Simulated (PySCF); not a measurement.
**From computed data to an observable: entropy of an ideal gas**

dichlorodifluoromethane cation (CCl₂F₂), SMILES ClC(F)(Cl)F (connectivity only; charge and spin as stated), charge +1, multiplicity 2.

Geometry: B3LYP-D3(BJ)/def2-SVP. The multiplicity is an assumed one; other spin states were not compared.

B3LYP-D3(BJ)/def2-SVP run with PySCF gives the harmonic wavenumbers 249, 275, 345, 408, 439, 637, 681, 1213, 1404 cm⁻¹ and the rotational temperatures 0.1683, 0.1456, 0.1087 K. The molar mass is 120.91 g/mol, the symmetry number 2, the spin multiplicity 2.

**Question.** Work out the entropy at 298.15 K and 1 atm in the rigid-rotor, harmonic-oscillator model.

**Answer.** 
Translation (Sackur–Tetrode at 1 atm): S = R[1.5 ln M + 2.5 ln T − 1.16487] = 168.5 J/(mol K).
Rotation: q = (√π/σ) T^1.5/√(θA θB θC) = 88400, S = R[ln q + 3/2] = 107.2 J/(mol K).
Vibration: with u = 1.4388 ν/T, each mode gives R[u/(e^u − 1) − ln(1 − e^−u)]:
| ν (cm⁻¹) | modes | u | S (J/(mol K)) |
|---|---|---|---|
| 249 | 1 | 1.20 | 7.27 |
| 275 | 1 | 1.33 | 6.55 |
| 345 | 1 | 1.66 | 4.97 |
| 408 | 1 | 1.97 | 3.91 |
| 439 | 1 | 2.12 | 3.47 |
| 637 | 1 | 3.07 | 1.63 |
| 681 | 1 | 3.29 | 1.38 |
| 1213 | 1 | 5.85 | 0.16 |
| 1404 | 1 | 6.78 | 0.07 |
These are all the modes. Sum 29.4 J/(mol K).
Spin: R ln 2 = 5.8 J/(mol K).
Total 310.9 J/(mol K); the program's own thermochemistry gives 310.9. Translation makes up 54 % and vibration 9 %. Anharmonicity, hindered rotation and orbital degeneracy are left out.
